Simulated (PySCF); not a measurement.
Gas-phase reaction: H2CSiH2 + C3H4 (allene) = Si + C4H8 (cis-2-butene)

Method: PySCF energies plus ideal-gas RRHO corrections (1 bar). † marks an energy on the PBE0/def2-TZVP geometry and frequencies; other levels use their own. MP2 freezes the core. Open shells (unrestricted): Si (multiplicity 3); the rest are closed-shell singlets. Spin-orbit splitting is ignored; it lowers the true energy and changes the entropy of Si. H2CSiH2: computed as isolated molecules; such fragments, hydroxides, amides, oligomers or adducts are transient or little studied in the gas. MP2 isn't extrapolated to the basis-set limit.

PBE0/def2-QZVP† gives ΔH°(298 K) = 52 kJ.

What do PBE0/def2-TZVP, M06-2X/def2-TZVP†, MP2/def2-TZVPP† give?

PBE0/def2-TZVP: 52 kJ; M06-2X/def2-TZVP†: 68 kJ; MP2/def2-TZVPP†: 51 kJ. For scale, ΔH°(298 K) is 52 kJ at this level, 69 kJ at ωB97M-V/def2-TZVP†, and runs from -75 to 117 kJ over the 19 levels computed.
